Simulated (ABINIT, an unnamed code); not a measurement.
# Excitons of KBr (Fm-3m): kernels and approximations, part 2 of 2

Aim: the absorption spectrum of KBr (Fm-3m) with electron-hole interaction, and what each part of the kernel does.

ABINIT 10.8.3; PBE and many-body steps on it, plane waves. Known limits of the many-body steps: not at the basis limit; no spin-orbit coupling; bindings not settled in the k mesh.

So far. Step 8 (Dielectric constant by perturbation theory): The field response gives a mean ε∞ of 2.55, which the model screening below takes as its input. Step 10 (Empty states on the mesh, 6×6×6 mesh, 22 bands): On this mesh the gap is 4.494 eV.

### Step 11. Denser, shifted k mesh (6×6×6)

This step: Bethe-Salpeter equation on PBE with a scissors shift, plane waves, norm-conserving pseudopotentials.

run.abi

```
acell 3*1.0 Angstrom
rprim 
  0.000000000000 3.300000000000 3.300000000000
  3.300000000000 -0.000000000000 3.300000000000
  3.300000000000 3.300000000000 0.000000000000
ntypat 2
znucl 19 35
natom 2
typat 1 2
xred 
  0.000000000000 0.000000000000 0.000000000000
  0.500000000000 0.500000000000 0.500000000000
pp_dirpath "pseudos"
pseudos "K.upf, Br.upf"
ecut 33
ngkpt 6 6 6
nshiftk 1
shiftk 0.11 0.21 0.31
kptopt 3
chksymbreak 0
istwfk *1
occopt 1
irdwfk 1
optdriver 99
bs_calctype 1
mbpt_sciss 2.538 eV
bs_loband 6
nband 14
bs_exchange_term 1
bs_coulomb_term 21
bs_coupling 0
bs_algorithm 2
bs_freq_mesh 0 13 0.1 eV
zcut 0.15 eV
ecuteps 3
ecutwfn 16.5
inclvkb 2
mdf_epsinf 2.55
irdden 1
bs_haydock_niter 300
bs_haydock_tol -0.02 0
indata_prefix "in"
outdata_prefix "out"
tmpdata_prefix "tmp"
```

The run is started by

```console
$ OMP_NUM_THREADS=1 mpirun -n 4 abinit run.abi > log
```

This step gave:

| Quantity | Value |
| --- | --- |
| direct gap of the transition levels | 7.032 eV |
| transitions in the window | 3888 |
| Coulomb term of one mesh cell | 0.6422 eV |

### Step 12. Empty states on the mesh, 8×8×8 mesh, 22 bands

This step: DFT, PBE, plane waves, norm-conserving pseudopotentials.

run.abi

```
acell 3*1.0 Angstrom
rprim 
  0.000000000000 3.300000000000 3.300000000000
  3.300000000000 -0.000000000000 3.300000000000
  3.300000000000 3.300000000000 0.000000000000
ntypat 2
znucl 19 35
natom 2
typat 1 2
xred 
  0.000000000000 0.000000000000 0.000000000000
  0.500000000000 0.500000000000 0.500000000000
pp_dirpath "pseudos"
pseudos "K.upf, Br.upf"
ecut 33
ngkpt 8 8 8
nshiftk 1
shiftk 0.11 0.21 0.31
kptopt 3
chksymbreak 0
iscf -2
irdden 1
istwfk *1
nband 22
nbdbuf 4
tolwfr 1e-09
nstep 60
prtvol 0
indata_prefix "in"
outdata_prefix "out"
tmpdata_prefix "tmp"
```

This step gave:

```
gap                                                           : 4.469 eV
k of the valence top                                          : 0.0138, 0.0263, 0.0388
k of the conduction bottom                                    : 0.0138, 0.0263, 0.0388
least direct gap                                              : 4.469 eV
k points computed                                             : 512
lowest point of the top converged band, above the valence top : 13.37 eV
```

On this mesh the gap is 4.469 eV.

### Step 13. Denser, shifted k mesh (8×8×8)

This step: Bethe-Salpeter equation on PBE with a scissors shift, plane waves, norm-conserving pseudopotentials.

run.abi, as its differences from that of step 12:

```diff
@@ -20,10 +20,23 @@
 chksymbreak 0
-iscf -2
+istwfk *1
+occopt 1
+irdwfk 1
+optdriver 99
+bs_calctype 1
+mbpt_sciss 2.538 eV
+bs_loband 6
+nband 12
+bs_exchange_term 1
+bs_coulomb_term 21
+bs_coupling 0
+bs_algorithm 2
+bs_freq_mesh 0 13 0.1 eV
+zcut 0.15 eV
+ecuteps 3
+ecutwfn 16.5
+inclvkb 2
+mdf_epsinf 2.55
 irdden 1
-istwfk *1
-nband 22
-nbdbuf 4
-tolwfr 1e-09
-nstep 60
-prtvol 0
+bs_haydock_niter 300
+bs_haydock_tol -0.02 0
 indata_prefix "in"
```

Numbers from this step:

| Item | Value |
| --- | --- |
| direct gap of the transition levels | 7.007 eV |
| transitions in the window | 6144 |
| Coulomb term of one mesh cell | 0.4816 eV |

### Step 14. Window without empty bands

run.abi, as its differences from that of step 13:

```diff
@@ -15,6 +15,6 @@
 ecut 33
-ngkpt 8 8 8
+ngkpt 4 4 4
 nshiftk 1
-shiftk 0.11 0.21 0.31
-kptopt 3
+shiftk 0 0 0
+kptopt 1
 chksymbreak 0
@@ -27,16 +27,13 @@
 bs_loband 6
-nband 12
+nband 8
 bs_exchange_term 1
-bs_coulomb_term 21
+bs_coulomb_term 11
 bs_coupling 0
-bs_algorithm 2
-bs_freq_mesh 0 13 0.1 eV
+bs_algorithm 1
+bs_freq_mesh 0 10 0.1 eV
 zcut 0.15 eV
-ecuteps 3
+ecuteps 4
 ecutwfn 16.5
 inclvkb 2
-mdf_epsinf 2.55
-irdden 1
-bs_haydock_niter 300
-bs_haydock_tol -0.02 0
+irdscr 1
 indata_prefix "in"
```

The run stopped with an error.

The program's words: BSp%nbnds cannot be smaller than homo while BSp%nbnds = 8 and Dtset%nelect =    16.00

The fault put into this input: window without empty bands.

### Step 15. The runs together

```csv
run,mesh,transitions,broadening (eV),direct gap (eV),lowest state (eV),binding (eV),mesh cell's term (eV),tallest peak (eV),height
excitons,4×4×4,1152,0.15,6.974,5.850,1.124,1.036,6.90,5.35
triplet (no exchange term),4×4×4,384,0.15,6.974,5.809,1.165,1.036,-,-
beyond Tamm-Dancoff,4×4×4,384,0.15,6.974,5.850,1.124,1.036,6.90,4.92
model screening,4×4×4,1152,0.15,6.974,-,-,0.963,7.10,5.39
"denser, shifted k mesh (6×6×6)",6×6×6,3888,0.15,7.032,-,-,0.642,7.70,4.93
"denser, shifted k mesh (8×8×8)",8×8×8,6144,0.15,7.007,-,-,0.482,7.80,5.45
```

### Step 16. What came out

| Item | Value |
| --- | --- |
| excitons | lowest state 5.850 eV (not settled in the k mesh) |
| triplet (no exchange term) | lowest state 5.809 eV (not settled in the k mesh) |
| beyond Tamm-Dancoff | lowest state 5.850 eV (not settled in the k mesh) |
| model screening | tallest peak 7.1 eV |
| denser, shifted k mesh (6×6×6) | tallest peak 7.7 eV |
| denser, shifted k mesh (8×8×8) | tallest peak 7.8 eV |

On the 4×4×4 mesh the lowest exciton lies at 5.850 eV, 1.124 eV below the direct gap; one cell of the mesh carries a screened Coulomb term of 1.04 eV, so this binding is not shown settled. Triplet (no exchange term), against «excitons (4×4×4)»: the lowest state moves by −0.040 eV (keys changed: nband, bs_exchange_term and bs_freq_mesh). Triplets are dark. Beyond Tamm-Dancoff, against «excitons (4×4×4)»: the lowest state stays within 0.01 eV (keys changed: nband, bs_coupling and bs_freq_mesh). Model screening, against «excitons (4×4×4)»: the tallest peak goes from 6.90 eV to 7.10 eV (keys changed: bs_coulomb_term, bs_algorithm, irdscr, mdf_epsinf, irdden, bs_haydock_niter and bs_haydock_tol). Denser, shifted k mesh (6×6×6), against «model screening (4×4×4)»: the tallest peak goes from 7.10 eV to 7.70 eV (keys changed: ngkpt, shiftk, kptopt and ecuteps). Denser, shifted k mesh (8×8×8), against «denser, shifted k mesh (6×6×6)»: the tallest peak goes from 7.70 eV to 7.80 eV (keys changed: ngkpt, nband and the band window). For «beyond Tamm-Dancoff» the program prints the energy to 0.01 eV alone, so further digits and smaller shifts mean nothing. A rigid shift treats all transitions alike. In the G0W0 table the openings from the upper filled bands to the empty bands at the same k run from +2.54 to +3.27 eV (median +3.27), where the shift is +2.54 eV, so peaks stand off by such differences. Lines within a few meV of each other can be one level split by numerical noise, or distinct levels. Screening is static and electronic alone, and only transitions inside the band window count. The many-body steps are scalar-relativistic: spin-orbit coupling is not in them.

[Paths, hosts, dates, memory and timing lines, banners, echoed tables and standing remarks are left out of the program output.]

[Logs are printed without paths, hosts, clocks, repeated set-up lines and the standing remarks that a program may print on its own settings, such as how far it seeks lower states.]

[Runs of the session that timed out or met a known fault of the program may be left out.]

[Hosts, paths, dates, database ids (printed as entryN), source tags and the programs' standing remarks are cut or masked in the printed files.]

[G0W0 gaps are taken among the corrected bands and points alone; a level outside them can change the order at an edge.]

[Where the unnamed code stands beside ABINIT at settings called matched, ABINIT's density can come from a denser mesh and the files from another edition; pairs whose starting gaps differed by over 0.03 eV were left out, so agreement reads better than it is.]
